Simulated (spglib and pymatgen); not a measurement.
Space group Fm-3m (No. 225); a = 8.7571 Å, b = 8.7571 Å, c = 8.7571 Å, α = 90.00°, β = 90.00°, γ = 90.00°

| atom | site | symmetry | x | y | z |
|---|---|---|---|---|---|
| K | 4b | m-3m | 0.5000 | 0.5000 | 0.5000 |
| Rb | 8c | -43m | 0.2500 | 0.2500 | 0.2500 |
| Ga | 4a | m-3m | 0.0000 | 0.0000 | 0.0000 |
| F | 24e | 4m.m | 0.0000 | 0.0000 | 0.2166 |

Q: Describe the stacking of atomic layers parallel to (211) and the surface mesh of an ideal cut.

A: Surface mesh 6.192 Å × 15.168 Å, angle 90.0°, area 93.92 Å². The stacking repeats (up to a lateral shift) every 1.788 Å. Layers (atoms within 0.1 Å grouped), per mesh:

| layer | height (Å) | atoms | formal charge | gap to next (Å) |
|---|---|---|---|---|
| 1 | 0.00 | F2 | -2 | 0.24 |
| 2 | 0.24 | F2 | -2 | 0.54 |
| 3 | 0.77 | F | -1 | 0.24 |
| 4 | 1.01 | Rb2 K Ga | +6 | 0.24 |
| 5 | 1.25 | F | -1 | 0.54 |

With formal charges K +1, Rb +1, Ga +3, F -1: the layers are charged, but a repeat unit that starts at layer 2 has no dipole, Tasker type II (non-polar for that cut).

Coordinates from mp-13190 of the Materials Project (computed, not measured). (spglib and pymatgen; tolerance 0.01 Å.)
